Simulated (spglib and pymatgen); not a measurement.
Simulated powder pattern, Cu Kα1, λ = 1.54056 Å (kinematic, ideal powder, no thermal factors, no anomalous dispersion; the 14 strongest lines at most, above 1 %, up to 2θ = 90°):

| 2θ (°) | I/Imax (%) |
|---|---|
| 13.51 | 23 |
| 17.53 | 14 |
| 24.40 | 100 |
| 25.55 | 54 |
| 27.21 | 30 |
| 28.08 | 21 |
| 29.47 | 31 |
| 30.54 | 16 |
| 31.02 | 24 |
| 32.72 | 27 |
| 35.23 | 18 |
| 36.01 | 13 |
| 36.25 | 14 |
| 50.01 | 14 |

Task: Pick the candidate that matches the pattern.
A) Gd3BWO9, P6₃ (No. 173), a = b = 8.6696 Å, c = 5.4765 Å, α = β = 90.00°, γ = 120.00°
B) HoWBrO4, P-1 (No. 2), a = 6.9870 Å, b = 7.2992 Å, c = 11.0200 Å, α = 103.82°, β = 108.00°, γ = 94.29°
C) GdWBrO4, P-1 (No. 2), a = 6.9502 Å, b = 7.3109 Å, c = 11.0963 Å, α = 105.18°, β = 107.73°, γ = 93.06°
D) TmWBrO4, P-1 (No. 2), a = 6.9835 Å, b = 7.2626 Å, c = 10.9365 Å, α = 102.91°, β = 108.22°, γ = 95.12°

Result: C, GdWBrO4, P-1 (No. 2), a = 6.9502 Å, b = 7.3109 Å, c = 11.0963 Å, α = 105.18°, β = 107.73°, γ = 93.06°

Other candidates: Gd3BWO9, DFT-relaxed, Materials Project mp-561177; TmWBrO4, DFT-relaxed, Materials Project mp-1192455; HoWBrO4, DFT-relaxed, Materials Project mp-1192451.

Coordinates from mp-1192808 of the Materials Project (computed, not measured). By spglib and pymatgen, symprec 0.01 Å.
